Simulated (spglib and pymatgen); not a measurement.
```cif
data_Cu4Li8Sn8
_chemical_formula_sum 'Li8 Cu4 Sn8'
_space_group_name_H-M_alt 'I41/amd :1'
_space_group_IT_number 141
_space_group_name_Hall 'I 4bw 2bw -1bw'
_cell_length_a 4.40648
_cell_length_b 4.40648
_cell_length_c 19.34061
_cell_angle_alpha 90.000
_cell_angle_beta 90.000
_cell_angle_gamma 90.000
loop_
_atom_site_label
_atom_site_type_symbol
_atom_site_symmetry_multiplicity
_atom_site_Wyckoff_symbol
_atom_site_fract_x
_atom_site_fract_y
_atom_site_fract_z
_atom_site_occupancy
Li1 Li 8 e 0.00000 0.00000 0.17390 1
Cu1 Cu 4 a 0.00000 0.00000 0.00000 1
Sn1 Sn 8 e 0.00000 0.00000 0.32336 1
```

**Question.** Do the factor-group analysis of the Γ-point phonons.

**Answer.** Point group 4/mmm, 10 atoms in the primitive cell, 30 modes. Γ = 2A1g + 3B1g + 5Eg + 3A2u + 2B2u + 5Eu. Acoustic: A2u + Eu. IR active: 2A2u + 4Eu. Raman active: 2A1g + 3B1g + 5Eg. Silent: 2B2u. (Labels as in phonopy's character tables, standard setting.)

Coordinates from mp-1078460 of the Materials Project (computed, not measured). By spglib and pymatgen, symprec 0.01 Å.
